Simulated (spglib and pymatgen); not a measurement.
Space group P2₁/c (No. 14); a = 7.811 Å, b = 5.579 Å, c = 11.304 Å, α = γ = 90.00°, β = 90.25°

| atom | site | symmetry | x | y | z |
|---|---|---|---|---|---|
| Eu | 4e | 1 | 0.2504 | 0.4590 | 0.0412 |
| Nb | 4e | 1 | 0.0095 | 0.9716 | 0.1436 |
| Nb | 4e | 1 | 0.4796 | 0.4626 | 0.3574 |
| O | 4e | 1 | 0.9631 | 0.2264 | 0.0258 |
| O | 4e | 1 | 0.5377 | 0.2260 | 0.0261 |
| O | 4e | 1 | 0.0542 | 0.6288 | 0.2102 |
| O | 4e | 1 | 0.5525 | 0.1290 | 0.2909 |
| O | 4e | 1 | 0.2524 | 0.0416 | 0.1463 |
| O | 4e | 1 | 0.2470 | 0.3517 | 0.3737 |

### Question
List the spots of the zero-order Laue zone for the beam along [001].

### Answer
one of each Friedel pair, out to 0.76 1/Å (kinematic intensities, thin crystal, no double diffraction; above 0.5 % of the strongest):

```csv
hkl,g (1/Å),d (Å),I (%)
110,0.220,4.540,2.8
1 -1 0,0.220,4.540,2.8
200,0.256,3.905,17
020,0.358,2.790,69
310,0.424,2.359,13
3 -1 0,0.424,2.359,13
400,0.512,1.953,100
130,0.553,1.809,7.9
1 -3 0,0.553,1.809,7.9
420,0.625,1.600,27
4 -2 0,0.625,1.600,27
330,0.661,1.513,3.9
3 -3 0,0.661,1.513,3.9
040,0.717,1.395,9.4
240,0.761,1.314,1.1
2 -4 0,0.761,1.314,1.1
```

The structure is the DFT-relaxed one (GGA, GGA+U or r2SCAN) of Materials Project entry mp-1201130. (spglib and pymatgen; tolerance 0.01 Å.)
